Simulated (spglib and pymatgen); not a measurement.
This cell was written in a non-standard basis with a shifted origin.

```cif
data_CaPd5
_chemical_formula_sum 'Ca1 Pd5'
_space_group_name_H-M_alt 'P 1'
_space_group_IT_number 1
_cell_length_a 5.30489
_cell_length_b 6.90774
_cell_length_c 6.90774
_cell_angle_alpha 83.376
_cell_angle_beta 39.829
_cell_angle_gamma 112.581
loop_
_space_group_symop_operation_xyz
  'x, y, z'
loop_
_atom_site_label
_atom_site_type_symbol
_atom_site_fract_x
_atom_site_fract_y
_atom_site_fract_z
_atom_site_occupancy
Ca1 Ca 0.88242 0.71126 0.37608 1
Pd1 Pd 0.88242 0.37792 0.70942 1
Pd2 Pd 0.88242 0.71126 0.87608 1
Pd3 Pd 0.38242 0.21126 0.37608 1
Pd4 Pd 0.88242 0.21126 0.37608 1
Pd5 Pd 0.88242 0.04459 0.04275 1
```

### Question
Reduce this cell to its standard setting and name the space group.

### Answer
Hexagonal, point group 6/mmm, Pearson symbol hP6; the primitive cell holds 6 atoms. Sites, in one of the equivalent choices of origin:

Space group P6/mmm (No. 191); a = b = 5.3049 Å, c = 4.4244 Å, α = β = 90.00°, γ = 120.00°

```json
[
 {"atom": "Ca", "site": "1a", "symmetry": "6/mmm", "x": "0.0000", "y": "0.0000", "z": "0.0000"},
 {"atom": "Pd", "site": "2c", "symmetry": "-6m2", "x": "0.3333", "y": "0.6667", "z": "0.0000"},
 {"atom": "Pd", "site": "3g", "symmetry": "mmm", "x": "0.5000", "y": "0.5000", "z": "0.5000"}
]
```

The structure is the DFT-relaxed one (GGA, GGA+U or r2SCAN) of Materials Project entry mp-11826. By spglib and pymatgen, symprec 0.01 Å.
